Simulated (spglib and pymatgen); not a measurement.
**TmBi: a form to analyse**

TmBi: cubic, a = 6.2401 Å, b = 6.2401 Å, c = 6.2401 Å, α = 90.00°, β = 90.00°, γ = 90.00°.

Question: Give the spacings of the planes (-2 3 -1) and (3 -1 -1) and the angle between them.

Answer: d(-2 3 -1) = 1.668 Å, d(3 -1 -1) = 1.881 Å, angle between normals 130.1°; both lie in the zone [-4 -5 -7].

Question: Compute d for (1 -1 1) and (322) and their interplanar angle.

Answer: d(1 -1 1) = 3.603 Å, d(322) = 1.513 Å, angle between normals 65.2°; both lie in the zone [-4 1 5].

Question: Compute d for (1 2 -2) and (231) and their interplanar angle.

Answer: d(1 2 -2) = 2.080 Å, d(231) = 1.668 Å, angle between normals 57.7°; both lie in the zone [8 -5 -1].

The structure is the DFT-relaxed one (GGA, GGA+U or r2SCAN) of Materials Project entry mp-23234. (spglib and pymatgen; tolerance 0.01 Å.)
